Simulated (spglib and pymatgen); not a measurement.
# MnZnTe$_{4}$: a form to analyse

This cell was written in a non-standard basis with a shifted origin.

```cif
data_Mn2Te8Zn2
_chemical_formula_sum 'Mn2 Te8 Zn2'
_space_group_name_H-M_alt 'P 1'
_space_group_IT_number 1
_cell_length_a 9.76014
_cell_length_b 9.74071
_cell_length_c 6.89624
_cell_angle_alpha 44.929
_cell_angle_beta 45.043
_cell_angle_gamma 60.083
loop_
_space_group_symop_operation_xyz
  'x, y, z'
loop_
_atom_site_label
_atom_site_type_symbol
_atom_site_fract_x
_atom_site_fract_y
_atom_site_fract_z
_atom_site_occupancy
Mn1 Mn 0.01850 0.54323 0.14342 1
Mn2 Mn 0.51850 0.54323 0.14342 1
Te1 Te 0.89857 0.65840 0.52751 1
Te2 Te 0.63843 0.42806 0.51799 1
Te3 Te 0.13467 0.16411 0.52172 1
Te4 Te 0.63467 0.16411 0.29102 1
Te5 Te 0.40233 0.92235 0.99582 1
Te6 Te 0.90233 0.92235 0.76512 1
Te7 Te 0.39857 0.65840 0.76885 1
Te8 Te 0.13843 0.42806 0.75933 1
Zn1 Zn 0.01850 0.04323 0.14342 1
Zn2 Zn 0.51850 0.04323 0.14342 1
```

Problem. Determine the space group and list the independent atoms.

Solution. Monoclinic, point group 2/m, Pearson symbol mP12; the primitive cell holds 12 atoms. Sites, in one of the equivalent choices of origin:

Space group P2₁/c (No. 14); a = 6.879 Å, b = 6.896 Å, c = 6.907 Å, α = 90.00°, β = 90.17°, γ = 90.00°

```csv
atom,site,symmetry,x,y,z
Mn,2d,-1,0.5000,0.0000,0.5000
Zn,2a,-1,0.0000,0.0000,0.0000
Te,4e,1,0.1209,0.3847,0.1162
Te,4e,1,0.6152,0.3793,0.3801
```

The structure is the DFT-relaxed one (GGA, GGA+U or r2SCAN) of Materials Project entry mp-1221521. Analysis: spglib and pymatgen, 0.01 Å.
